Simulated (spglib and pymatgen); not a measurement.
Simulated powder pattern, Cu Kα1, λ = 1.54056 Å (kinematic, ideal powder, no thermal factors, no anomalous dispersion; the 14 strongest lines at most, above 1 %, up to 2θ = 90°):

| 2θ (°) | I/Imax (%) |
|---|---|
| 18.62 | 1.3 |
| 26.45 | 1.2 |
| 32.54 | 100 |
| 37.75 | 51 |
| 54.45 | 36 |
| 64.88 | 43 |
| 68.15 | 12 |
| 80.63 | 5.9 |
| 89.66 | 19 |

To which candidate does the pattern belong?
A) TlCl, Pm-3m (No. 221), a = b = c = 3.8375 Å, α = β = γ = 90.00°
B) Sm3Tl5, Cmcm (No. 63), a = 10.4159 Å, b = 8.2852 Å, c = 10.5502 Å, α = β = γ = 90.00°
C) SmTl3, Pm-3m (No. 221), a = b = c = 4.7624 Å, α = β = γ = 90.00°
D) SmTl, P4/mmm (No. 123), a = b = 3.6440 Å, c = 4.2518 Å, α = β = γ = 90.00°

C, SmTl3, Pm-3m (No. 221), a = b = c = 4.7624 Å, α = β = γ = 90.00°

Other candidates: TlCl, DFT-relaxed, Materials Project mp-23167; Sm3Tl5, DFT-relaxed, Materials Project mp-1106334; SmTl, DFT-relaxed, Materials Project mp-2541.

Structure: Materials Project mp-11569, relaxed with DFT. Analysis: spglib and pymatgen, 0.01 Å.
